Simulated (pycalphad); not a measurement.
An equivalent pycalphad script:

```python
from pycalphad import Database, equilibrium, calculate, variables as v
import numpy as np
db = Database('COST507.tdb')
comps = ['ZR', 'SN', 'VA']
phases = ['BCC_A2', 'BCT_A5', 'HCP_A3', 'LIQUID', 'OMEGA', 'SN2ZR', 'SN3ZR5', 'SNZR4']
eq = equilibrium(db, comps, phases, {v.X('SN'): 0.0061, v.T: np.arange(2000, 499, -25), v.P: 101325, v.N: 1}, output=['HM', 'SM'])
```

Source of the numbers: pycalphad with the COST 507 light-alloy database (1999); pressure 1 atm. The data set is of 1999 and partly superseded. Phase fractions are per mole of atoms.

Results at three of the temperatures:

```
T = 1550.00 K, P = 101325 Pa, N = 1 mol of atoms
G = -101780 J/mol, H = 40611 J/mol, S = 91.87 J/(mol K)  (SER reference)
chemical potentials (J/mol): Zr -99798, Sn -424732
phase             fraction      x(Zr)      x(Sn)
BCC_A2              1.0000     0.9939     0.0061
```

```
T = 1475.00 K, P = 101325 Pa, N = 1 mol of atoms
G = -94946 J/mol, H = 38368 J/mol, S = 90.38 J/(mol K)  (SER reference)
chemical potentials (J/mol): Zr -93021, Sn -408500
phase             fraction      x(Zr)      x(Sn)
BCC_A2              1.0000     0.9939     0.0061
```

```
T = 975.00 K, P = 101325 Pa, N = 1 mol of atoms
G = -53252 J/mol, H = 18874 J/mol, S = 73.98 J/(mol K)  (SER reference)
chemical potentials (J/mol): Zr -51630, Sn -317474
phase             fraction      x(Zr)      x(Sn)
HCP_A3              1.0000     0.9939     0.0061
```

Changes of the phase set, refined by bisection:

```
T (°C)     phases above     phases below
------  ---------------  ---------------
880.3            BCC_A2  BCC_A2 + HCP_A3
872.7   BCC_A2 + HCP_A3           HCP_A3
605.1            HCP_A3   HCP_A3 + SNZR4
```

Database names, with the compositions (at.%) that they take in these runs: SNZR4: Zr 80 Sn 20. BCC_A2 is bcc; HCP_A3 is hcp.
